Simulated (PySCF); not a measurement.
Gas-phase reaction: ZrCl2(OH)2 + 3 O + HCl → ZrCl3OH + 2 HO2

Energies from PySCF, thermal terms from the rigid-rotor harmonic-oscillator model, ideal gas at 1 bar. † marks an energy on the PBE0/def2-TZVP geometry and frequencies; other levels use their own. MP2 freezes the core. Open shells (unrestricted): O (multiplicity 3), HO2 (multiplicity 2); the rest are closed-shell singlets. Spin-orbit splitting is ignored; it lowers the true energy and changes the entropy of O. Zr: scalar-relativistic def2 core potential, no spin-orbit coupling. ZrCl2(OH)2, ZrCl3OH: computed as isolated molecules; such fragments, hydroxides, amides, oligomers or adducts are transient or little studied in the gas. MP2 isn't extrapolated to the basis-set limit.

```json
[
 {"level": "M06-2X/def2-TZVP†", "ΔH°(298 K), kJ": "___"},
 {"level": "MP2/def2-SVP†", "ΔH°(298 K), kJ": "-409"},
 {"level": "MP2/def2-TZVPP†", "ΔH°(298 K), kJ": "___"},
 {"level": "PBE/def2-SVP", "ΔH°(298 K), kJ": "-684"},
 {"level": "PBE/def2-TZVP†", "ΔH°(298 K), kJ": "___"},
 {"level": "PBE0/def2-QZVP†", "ΔH°(298 K), kJ": "-535"},
 {"level": "LDA/def2-TZVP†", "ΔH°(298 K), kJ": "-863"},
 {"level": "ωB97X-V/def2-TZVP†", "ΔH°(298 K), kJ": "___"}
]
```

Q: Some entries are withheld; supply them.

A: 
- M06-2X/def2-TZVP†, ΔH°(298 K), kJ: -510
- MP2/def2-TZVPP†, ΔH°(298 K), kJ: -469
- PBE/def2-TZVP†, ΔH°(298 K), kJ: -661
- ωB97X-V/def2-TZVP†, ΔH°(298 K), kJ: -539
